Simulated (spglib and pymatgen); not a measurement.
An unreduced description of a crystal follows.

```
Ce2(GeO3)3
1.0
    2.98268    -2.69432     7.89410
    2.58738    10.45958    -7.89410
   -2.78914    -2.69432     7.89410
Ce Ge O
4 6 18
Direct
  0.97298   0.66514   0.59043
  0.65038   0.64984   0.26183
  0.59258   0.02834   0.49883
  0.91518   0.04364   0.82743
  0.02018   0.35994   0.82273
  0.35498   0.77244   0.04573
  0.11828   0.33284   0.35313
  0.21058   0.92104   0.04353
  0.44728   0.36064   0.73613
  0.54538   0.33354   0.26653
  0.95698   0.13404   0.15643
  0.31438   0.51954   0.73143
  0.79288   0.52364   0.25563
  0.25118   0.17394   0.35783
  0.90188   0.85894   0.13143
  0.77268   0.16984   0.83363
  0.43108   0.30884   0.12043
  0.18048   0.53074   0.44733
  0.90928   0.36324   0.70913
  0.60858   0.55944   0.93283
  0.38508   0.16274   0.64193
  0.20158   0.81794   0.40513
  0.66368   0.83454   0.95783
  0.49508   0.85344   0.84003
  0.07048   0.84004   0.24923
  0.65628   0.33024   0.38013
  0.13448   0.38464   0.96883
  0.36398   0.87554   0.68413
```

Problem. Find the space group, the conventional cell and the occupied Wyckoff positions.

Solution. Triclinic, point group -1, Pearson symbol aP28; the primitive cell holds 28 atoms. Sites, in one of the equivalent choices of origin:

Space group P-1 (No. 2); a = 5.7718 Å, b = 7.7679 Å, c = 8.7952 Å, α = 107.34°, β = 108.49°, γ = 91.49°

```csv
atom,site,symmetry,x,y,z
Ce,2i,1,0.1324,0.1969,0.2183
Ce,2i,1,0.1902,0.8184,0.4176
Ge,2i,1,0.2374,0.5132,0.0023
Ge,2i,1,0.4278,0.0743,0.8524
Ge,2i,1,0.3355,0.4861,0.6579
O,2i,1,0.7123,0.0067,0.0010
O,2i,1,0.0101,0.6769,0.0442
O,2i,1,0.5316,0.6728,0.0456
O,2i,1,0.1265,0.5165,0.7745
O,2i,1,0.6023,0.3160,0.3836
O,2i,1,0.1191,0.0122,0.6937
O,2i,1,0.3517,0.5379,0.2380
O,2i,1,0.5812,0.0288,0.6919
O,2i,1,0.1742,0.2873,0.4987
```

Structure: Materials Project mp-697672, relaxed with DFT. (spglib and pymatgen; tolerance 0.01 Å.)
